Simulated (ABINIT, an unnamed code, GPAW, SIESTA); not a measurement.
## NaI (P1, 2 atoms in the cell) computed with different codes at matched settings

Band-structure calculation.

```
CELL_PARAMETERS angstrom
      0.00000     3.21866     3.21866
      3.21866     0.00000     3.21866
      3.21866     3.21866     0.00000
ATOMIC_POSITIONS crystal
  Na 0.00380 0.99879 0.99524
  I  0.49620 0.50121 0.50476
```

Shared settings, as the unnamed code writes them: kpoints.mp_grid.grid = 5 5 5; scf.occupations.method = fermi_dirac; scf.occupations.width = 0.02 eV. Potentials and cutoffs stand in the table.

```csv
code,model,gap along the path (eV),smallest direct gap (eV),cutoff
SIESTA,"GGA PBE, numerical atomic orbitals DZP, PseudoDojo PBE standard norm-conserving potentials (rewritten from UPF to PSML)",3.82,3.82,grid 300 Ry
unnamed code,"PBE, default PAW files",3.69,3.69,420 eV
GPAW,"PBE, GPAW PAW datasets PBE (gpaw-data 1.0.1)",3.70,3.70,850 eV
ABINIT,"PBE, norm-conserving pseudopotentials (PseudoDojo nc-sr-05 PBE standard)",3.68,3.68,44 Ha
```

On the unnamed code's run: spin-orbit coupling is off.

The spread over the programs that give each value: gap along the path within 0.14 eV; smallest direct gap within 0.14 eV.

SIESTA uses small atom-centred bases, whose incompleteness enters pressures, forces and empty levels differently from a plane-wave cutoff.

The starting cell comes from a database of computed structures (which also holds hypothetical and non-ambient phases and stackings), without a prior relaxation at this level. Its atoms were displaced at random from the sites of space group no. 225.

Left out of this page: Quantum ESPRESSO, Elk and FLEUR (not drawn, or without a comparable value); CP2K (unsound by tests on forces, stress, charge or solver warnings).

Keys are those of the unnamed code.
